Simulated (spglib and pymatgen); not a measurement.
Space group P4/nmm, origin choice 1 (No. 129); a = b = 4.0917 Å, c = 9.1024 Å, α = β = γ = 90.00°

```tsv
atom	site	symmetry	x	y	z
La	2c	4mm	0.5000	0.0000	0.1350
Ag	2b	-4m2	0.5000	0.5000	0.5000
S	2c	4mm	0.0000	0.5000	0.3070
O	2a	-4m2	0.0000	0.0000	0.0000
```

Problem. Describe the stacking of atomic layers parallel to (100) and the surface mesh of an ideal cut.

Solution. Surface mesh 4.092 Å × 9.102 Å, angle 90.0°, area 37.24 Å². The stacking repeats (up to a lateral shift) every 4.092 Å. Layers (atoms within 0.1 Å grouped), per mesh:

```
layer  height (Å)      atoms  gap to next (Å)
-----  ----------  ---------  ---------------
1            0.00  Ag La O S             2.05
2            2.05  Ag La O S             2.05
```

The structure is the DFT-relaxed one (GGA, GGA+U or r2SCAN) of Materials Project entry mp-6625. (spglib and pymatgen; tolerance 0.01 Å.)
